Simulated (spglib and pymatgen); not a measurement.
Simulated powder pattern, Fe Kα, λ = 1.93735 Å (kinematic, ideal powder, no thermal factors, no anomalous dispersion; the 14 strongest lines at most, above 1 %, up to 2θ = 90°):

```json
[
 {"2θ (°)": "22.87", "I/Imax (%)": "24"},
 {"2θ (°)": "26.38", "I/Imax (%)": "20"},
 {"2θ (°)": "37.60", "I/Imax (%)": "82"},
 {"2θ (°)": "37.72", "I/Imax (%)": "61"},
 {"2θ (°)": "44.41", "I/Imax (%)": "34"},
 {"2θ (°)": "44.46", "I/Imax (%)": "22"},
 {"2θ (°)": "46.52", "I/Imax (%)": "79"},
 {"2θ (°)": "46.72", "I/Imax (%)": "36"},
 {"2θ (°)": "54.32", "I/Imax (%)": "100"},
 {"2θ (°)": "59.69", "I/Imax (%)": "24"},
 {"2θ (°)": "67.86", "I/Imax (%)": "17"},
 {"2θ (°)": "67.94", "I/Imax (%)": "25"},
 {"2θ (°)": "80.25", "I/Imax (%)": "39"},
 {"2θ (°)": "80.56", "I/Imax (%)": "24"}
]
```

### Question
Which structure gives this pattern?
A) Bi2PbSe4, R-3m, hexagonal axes (No. 166), a = b = 4.2151 Å, c = 40.9152 Å, α = β = 90.00°, γ = 120.00°
B) Pd3(PbSe)2, R-3m, hexagonal axes (No. 166), a = b = 6.0120 Å, c = 14.6573 Å, α = β = 90.00°, γ = 120.00°
C) PdSeO4, C2/c (No. 15), a = 8.0589 Å, b = 5.6510 Å, c = 8.0069 Å, α = γ = 90.00°, β = 95.75°
D) Rb2PdSe2, Immm (No. 71), a = 3.8058 Å, b = 7.6628 Å, c = 10.1648 Å, α = β = γ = 90.00°

### Answer
B, Pd3(PbSe)2, R-3m, hexagonal axes (No. 166), a = b = 6.0120 Å, c = 14.6573 Å, α = β = 90.00°, γ = 120.00°

Other candidates: Bi2PbSe4, DFT-relaxed, Materials Project mp-675543; PdSeO4, DFT-relaxed, Materials Project mp-561490; Rb2PdSe2, DFT-relaxed, Materials Project mp-1069771.

Coordinates from mp-1078089 of the Materials Project (computed, not measured). Worked out with spglib and pymatgen to 0.01 Å.
